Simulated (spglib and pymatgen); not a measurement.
```cif
data_Cu2Mg4O16V4
_chemical_formula_sum 'Mg4 V4 Cu2 O16'
_space_group_name_H-M_alt 'P21/c'
_space_group_IT_number 14
_space_group_name_Hall '-P 2ybc'
_cell_length_a 6.47417
_cell_length_b 8.21319
_cell_length_c 6.25086
_cell_angle_alpha 90.000
_cell_angle_beta 115.954
_cell_angle_gamma 90.000
loop_
_atom_site_label
_atom_site_type_symbol
_atom_site_symmetry_multiplicity
_atom_site_Wyckoff_symbol
_atom_site_fract_x
_atom_site_fract_y
_atom_site_fract_z
_atom_site_occupancy
Mg1 Mg 4 e 0.22964 0.75029 0.11695 1
V1 V 4 e 0.25730 0.37390 0.36480 1
Cu1 Cu 2 d 0.50000 0.00000 0.50000 1
O1 O 4 e 0.50859 0.26273 0.00161 1
O2 O 4 e 0.00250 0.76978 0.25976 1
O3 O 4 e 0.25452 0.00310 0.08107 1
O4 O 4 e 0.27426 0.49721 0.14435 1
```

**Question.** How many optical modes are there at Γ, of which symmetry, and which show in IR and Raman spectra?

**Answer.** Point group 2/m, 26 atoms in the primitive cell, 78 modes. Γ = 18Ag + 18Bg + 21Au + 21Bu. Acoustic: Au + 2Bu. IR active: 20Au + 19Bu. Raman active: 18Ag + 18Bg. Silent: none. (Labels as in phonopy's character tables, standard setting.)

Coordinates from mp-1193941 of the Materials Project (computed, not measured). Analysis: spglib and pymatgen, 0.01 Å.
